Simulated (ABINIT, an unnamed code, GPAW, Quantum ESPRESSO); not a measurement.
**LiMg (P1, 2 atoms in the cell) computed with different codes at matched settings**

Self-consistent single point.

```
CELL_PARAMETERS angstrom
      1.54575     0.89244     5.08105
     -1.54575     0.89244     5.08105
      0.00000    -1.78488     5.08105
ATOMIC_POSITIONS crystal
  Li 0.97584 0.99715 0.01715
  Mg 0.52416 0.50285 0.48285
```

Shared settings, as the unnamed code writes them: kpoints.mp_grid.grid = 6 6 6; scf.occupations.method = gaussian; scf.occupations.width = 0.1 eV. Potentials and cutoffs stand in the table.

```csv
code,model,pressure (GPa),largest force (eV/Å),cutoff
ABINIT,"LDA (PW92), PAW (JTH v2.0 LDA PAW)",-1.49,0.186,20 Ha
Quantum ESPRESSO,"LDA (PZ), GBRV 1.5 ultrasoft (LDA) pseudopotentials",-1.19,0.185,40 Ry
unnamed code,"LDA (PW92), PAW files made with PBE",-1.20,0.184,default
GPAW,"LDA (Perdew-Wang 92), GPAW PAW datasets LDA (gpaw-data 1.0.1)",-1.11,0.186,850 eV
```

The spread over the programs that give each value: pressure within 0.38 GPa; largest force within 0.002 eV/Å.

The unnamed code's pressure is given at a fixed set of plane waves, as the other plane-wave codes print theirs. The same LDA comes in different parametrisations, which differ slightly.

On the base mesh (9 9 9) the same programs gave: the unnamed code pressure -1.34 GPa; Quantum ESPRESSO pressure -1.34 GPa; ABINIT pressure -1.63 GPa; GPAW pressure -1.25 GPa.

The starting cell comes from a database of computed structures (which also holds hypothetical and non-ambient phases and stackings), without a prior relaxation at this level. Its atoms were displaced at random from the sites of space group no. 166.

Left out of this page: Elk (not drawn, or without a comparable value).

Keys are those of the unnamed code.
